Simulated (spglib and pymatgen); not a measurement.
This cell was written in a non-standard basis with a shifted origin.

```cif
data_La2Mn2Si4
_chemical_formula_sum 'La2 Mn2 Si4'
_space_group_name_H-M_alt 'P 1'
_space_group_IT_number 1
_cell_length_a 18.16567
_cell_length_b 10.00293
_cell_length_c 9.09663
_cell_angle_alpha 155.422
_cell_angle_beta 18.896
_cell_angle_gamma 139.918
loop_
_space_group_symop_operation_xyz
  'x, y, z'
loop_
_atom_site_label
_atom_site_type_symbol
_atom_site_fract_x
_atom_site_fract_y
_atom_site_fract_z
_atom_site_occupancy
La1 La 0.00166 0.73965 0.49333 1
La2 La 0.20156 0.03975 0.79343 1
Mn1 Mn 0.85227 0.38904 0.14272 1
Mn2 Mn 0.35095 0.39036 0.14404 1
Si1 Si 0.56688 0.67443 0.42811 1
Si2 Si 0.77513 0.96618 0.71986 1
Si3 Si 0.63634 0.10497 0.85865 1
Si4 Si 0.42809 0.81322 0.56690 1
```

Q: Find the space group, the conventional cell and the occupied Wyckoff positions.

A: Orthorhombic, point group mmm, Pearson symbol oS16; the primitive cell holds 8 atoms. Sites, in one of the equivalent choices of origin:

Space group Cmcm (No. 63); a = 4.2794 Å, b = 17.6828 Å, c = 4.1605 Å, α = 90.00°, β = 90.00°, γ = 90.00°

```tsv
atom	site	symmetry	x	y	z
La	4c	m2m	0.0000	0.0999	0.2500
Mn	4c	m2m	0.0000	0.2493	0.7500
Si	4c	m2m	0.0000	0.3265	0.2500
Si	4c	m2m	0.0000	0.4653	0.2500
```

The structure is the DFT-relaxed one (GGA, GGA+U or r2SCAN) of Materials Project entry mp-3213. (spglib and pymatgen; tolerance 0.01 Å.)
